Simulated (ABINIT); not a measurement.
Planning a run of ABINIT 10.8.3 on WSe2 (P6_3/mmc). The input:

```
acell 3*1.0 Angstrom
rprim 
  3.290000000028 -0.000000000007 0.000000000000
  -1.645000000008 2.849223578479 0.000000000000
  0.000000000000 0.000000000000 12.970000000000
ntypat 2
znucl 74 34
natom 6
typat 1 1 2 2 2 2
xred 
  0.333333333333 0.666666666667 0.250000000000
  0.666666666667 0.333333333333 0.750000000000
  0.333333333333 0.666666666667 0.621000000000
  0.666666666667 0.333333333333 0.121000000000
  0.333333333333 0.666666666667 0.879000000000
  0.666666666667 0.333333333333 0.379000000000
pp_dirpath "pseudos"
pseudos "W.upf, Se.upf"
ecut 58
ngkpt 3 3 1
nshiftk 1
shiftk 0 0 0
kptopt 1
chksymbreak 0
istwfk *1
occopt 1
irdwfk 1
optdriver 4
nband 131
gwcalctyp 28
ecutsigx 58
symsigma 0
nkptgw 3
kptgw 
  0.0000000000 0.0000000000 0.0000000000
  0.3333333333 0.0000000000 0.0000000000
  0.3333333333 0.3333333333 0.0000000000
bdgw 
  49 68
  49 68
  49 68
ecuteps 3.2
irdscr 1
ppmodel 1
irdqps 1
rhoqpmix 0.3
indata_prefix "in"
outdata_prefix "out"
tmpdata_prefix "tmp"
```

The database entry behind the starting cell differs from later determinations by our own check (a about 0.2 % long), so it need not match the best structure at ambient conditions.

```sh
OMP_NUM_THREADS=1 mpirun -n 4 abinit run.abi > log
```

Question: How long will it take on 4 MPI ranks of Arm Neoverse V1, shared host, and how much memory?

It took 81 s; on shared hardware allow 41 s to 2.7 min. Peak host memory was 3.1 GiB.

[Paths, hosts, dates, memory and timing lines, banners, echoed tables and standing remarks are left out of the program output.]

[Logs are printed without paths, hosts, clocks, repeated set-up lines and the standing remarks that a program may print on its own settings, such as how far it seeks lower states.]

[Runs of the session that timed out or met a known fault of the program may be left out.]

[Hosts, paths, dates, database ids (printed as entryN), source tags and the programs' standing remarks are cut or masked in the printed files.]

[G0W0 gaps are taken among the corrected bands and points alone; a level outside them can change the order at an edge.]

[Where the unnamed code stands beside ABINIT at settings called matched, ABINIT's density can come from a denser mesh and the files from another edition; pairs whose starting gaps differed by over 0.03 eV were left out, so agreement reads better than it is.]
